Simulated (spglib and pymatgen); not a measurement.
Space group P-62m (No. 189); a = b = 6.3772 Å, c = 3.2316 Å, α = β = 90.00°, γ = 120.00°

```tsv
atom	site	symmetry	x	y	z
Ti	3g	m2m	0.4044	0.4044	0.5000
Cr	3f	m2m	0.0000	0.2540	0.0000
P	2c	-6..	0.3333	0.6667	0.0000
P	1b	-62m	0.0000	0.0000	0.5000
```

All P atoms are moved by 0.15 Å along [110], the rest is kept.

Q: What space group results, and how do the sites split?

A: Orthorhombic, point group mm2 (order 4, from 12), Pearson symbol oS18. Geometry alone; nothing is said of energy. Sites in one of the equivalent settings:

Space group Amm2 (No. 38); a = 3.2316 Å, b = 11.0457 Å, c = 6.3772 Å, α = β = γ = 90.00°

```tsv
atom	site	symmetry	x	y	z
Ti	2b	mm2	0.5000	0.5000	0.9044
Ti	4e	m..	0.5000	0.2978	0.2978
Cr	4d	m..	0.0000	0.1270	0.1270
Cr	2a	mm2	0.0000	0.0000	0.7460
P	4d	m..	0.0000	0.3333	0.0235
P	2b	mm2	0.5000	0.5000	0.5235
```

Structure: Materials Project mp-11580, relaxed with DFT. By spglib and pymatgen, symprec 0.01 Å.
